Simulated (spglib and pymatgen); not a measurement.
**Ir3Os: one structure**

The cell below is in an arbitrary setting: basis, origin, orientation and order of atoms are not standard.

```xyz
4
Lattice="5.3052 -1.2126 -0.0038 -0.6247 -2.7247 -2.6446 3.6926 3.9417 0.6661" Properties=species:S:1:pos:R:3 pbc="T T T"
Ir     2.5263    -1.2088    -1.1075
Ir     5.1789    -1.8151    -1.1094
Ir     7.0251     0.1557    -0.7764
Os     4.3725     0.7620    -0.7745
```

Q: Reduce this cell to its standard setting and name the space group.

A: Cubic, point group m-3m, Pearson symbol cP4, Cu3Au type structure; the primitive cell holds 4 atoms. Sites, in one of the equivalent choices of origin:

Space group Pm-3m (No. 221); a = b = c = 3.848 Å, α = β = γ = 90.00°

| atom | site | symmetry | x | y | z |
|---|---|---|---|---|---|
| Os | 1a | m-3m | 0.0000 | 0.0000 | 0.0000 |
| Ir | 3c | 4/mm.m | 0.0000 | 0.5000 | 0.5000 |

The structure is the DFT-relaxed one (GGA, GGA+U or r2SCAN) of Materials Project entry mp-1184761. (spglib and pymatgen; tolerance 0.01 Å.)
